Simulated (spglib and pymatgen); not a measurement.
```
CELL_PARAMETERS angstrom
      4.30693     0.00000     0.00000
     -2.15347     3.72991     0.00000
      0.00000     0.00000     3.64950
ATOMIC_POSITIONS crystal
  Li 0.00000 0.00000 0.00000
  C  0.00000 0.33361 0.50000
  C  0.00000 0.66639 0.50000
  C  0.66639 0.00000 0.50000
  C  0.33361 0.00000 0.50000
  C  0.66639 0.66639 0.50000
  C  0.33361 0.33361 0.50000
```

Problem. Compute the reciprocal basis b1, b2, b3 (a_i·b_j = 2π δ_ij).

Solution. rows in 1/Å:
```
1.4589  0.8423  0.0000
0.0000  1.6845  0.0000
0.0000  0.0000  1.7217
```

Zone volume 4.231 Å⁻³.

Problem. How many irreducible k-points remain of a Γ-centred 12×12×12 mesh, with time reversal?

Solution. 133 of 1728.

Coordinates from mp-1001581 of the Materials Project (computed, not measured). Worked out with spglib and pymatgen to 0.01 Å.
